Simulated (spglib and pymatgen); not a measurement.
# Hf2CuSi4 structure problem

```cif
data_Cu4Hf8Si16
_chemical_formula_sum 'Hf8 Si16 Cu4'
_space_group_name_H-M_alt 'Cmcm'
_space_group_IT_number 63
_space_group_name_Hall '-C 2c 2'
_cell_length_a 3.68275
_cell_length_b 32.54290
_cell_length_c 3.66430
_cell_angle_alpha 90.000
_cell_angle_beta 90.000
_cell_angle_gamma 90.000
loop_
_atom_site_label
_atom_site_type_symbol
_atom_site_symmetry_multiplicity
_atom_site_Wyckoff_symbol
_atom_site_fract_x
_atom_site_fract_y
_atom_site_fract_z
_atom_site_occupancy
Hf1 Hf 4 c 0.00000 0.04710 0.25000 1
Hf2 Hf 4 c 0.00000 0.32340 0.25000 1
Si1 Si 4 c 0.00000 0.47563 0.25000 1
Si2 Si 4 c 0.00000 0.61257 0.25000 1
Si3 Si 4 c 0.00000 0.11288 0.75000 1
Si4 Si 4 c 0.00000 0.20210 0.25000 1
Cu1 Cu 4 c 0.50000 0.75005 0.75000 1
```

**Question.** Which lines does a powder of this crystal give with Cu Kα radiation (λ = 1.54184 Å)?

**Answer.** Simulated powder pattern, Cu Kα, λ = 1.54184 Å (kinematic, ideal powder, no thermal factors, no anomalous dispersion; the 30 strongest lines at most, above 1 %, up to 2θ = 90°):

```tsv
2θ (°)	I/Imax (%)	hkl
10.87	9.4	(040)
21.85	13	(080)
25.54	35	(130)
26.68	48	(041)
27.41	6.4	(0 10 0)
27.83	5.9	(150)
29.42	5.9	(061)
30.98	7.6	(170)
34.64	11	(111)
35.54	8.0	(131)
36.94	8.5	(0 10 1)
38.74	17	(0 14 0)
39.05	24	(1 11 0)
39.75	100	(171)
41.42	7.8	(0 12 1)
46.25	6.9	(0 14 1)
49.50	16	(200)
49.77	15	(002)
56.76	8.7	(132)
56.78	8.4	(0 18 1)
57.11	13	(241)
59.52	5.4	(1 19 0)
64.57	7.5	(2 14 0)
64.79	7.4	(0 14 2)
65.01	11	(1 11 2)
72.82	9.9	(202)
78.62	6.7	(2 18 1)
85.68	9.7	(2 14 2)+(3 11 0)
86.12	11	(371)
86.52	11	(173)
```

Structure: Materials Project mp-1104535, relaxed with DFT. Analysis: spglib and pymatgen, 0.01 Å.
